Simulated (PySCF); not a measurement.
Gas-phase reaction: N2 + C2H5 = 2 HNC + 3 H

Computed with PySCF and rigid-rotor harmonic-oscillator thermochemistry at 1 bar. Table values come from the NASA 1993 polynomials. † marks an energy on the PBE0/def2-TZVP geometry and frequencies; other levels use their own. Open shells (unrestricted): C2H5 (multiplicity 2), H (multiplicity 2); the rest are closed-shell singlets. The table's entry may be an old estimate for C2H5, HNC (not checked at source).

```tsv
level	ΔH°(298 K), kJ
table	924.1
BLYP/def2-TZVP†	889.1
M06-2X/def2-TZVP†	897.5
PBE/def2-TZVP†	(withheld)
PBE0/def2-SVP†	925.5
PBE0/def2-TZVP	(withheld)
r2SCAN/def2-TZVP†	(withheld)
LDA/def2-TZVP†	981.2
ωB97X-V/def2-TZVP†	(withheld)
```

### Question
Some entries are withheld; supply them.

### Answer

- PBE/def2-TZVP†, ΔH°(298 K), kJ: 905.5
- PBE0/def2-TZVP, ΔH°(298 K), kJ: 925.2
- r2SCAN/def2-TZVP†, ΔH°(298 K), kJ: 939.0
- ωB97X-V/def2-TZVP†, ΔH°(298 K), kJ: 922.1
